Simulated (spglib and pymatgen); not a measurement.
## RbYSeCl2O3 in P-1

Space group P-1 (No. 2); a = 6.6757 Å, b = 7.0978 Å, c = 8.9588 Å, α = 81.40°, β = 74.71°, γ = 88.93°

```json
[
 {"atom": "Rb", "site": "2i", "symmetry": "1", "x": "0.2652", "y": "0.2838", "z": "0.6148"},
 {"atom": "Y", "site": "2i", "symmetry": "1", "x": "0.3589", "y": "0.7471", "z": "0.0188"},
 {"atom": "Se", "site": "2i", "symmetry": "1", "x": "0.1331", "y": "0.2395", "z": "0.0875"},
 {"atom": "Cl", "site": "2i", "symmetry": "1", "x": "0.2567", "y": "0.6756", "z": "0.3320"},
 {"atom": "Cl", "site": "2i", "symmetry": "1", "x": "0.6090", "y": "0.1930", "z": "0.2870"},
 {"atom": "O", "site": "2i", "symmetry": "1", "x": "0.3193", "y": "0.4226", "z": "0.0158"},
 {"atom": "O", "site": "2i", "symmetry": "1", "x": "0.3171", "y": "0.0703", "z": "0.0273"},
 {"atom": "O", "site": "2i", "symmetry": "1", "x": "0.0028", "y": "0.7418", "z": "0.0507"}
]
```

Q: How many optical modes are there at Γ, of which symmetry, and which show in IR and Raman spectra?

A: Point group -1, 16 atoms in the primitive cell, 48 modes. Γ = 24Ag + 24Au. Acoustic: 3Au. IR active: 21Au. Raman active: 24Ag. Silent: none. (Labels as in phonopy's character tables, standard setting.)

Coordinates from mp-1209082 of the Materials Project (computed, not measured). Analysis: spglib and pymatgen, 0.01 Å.
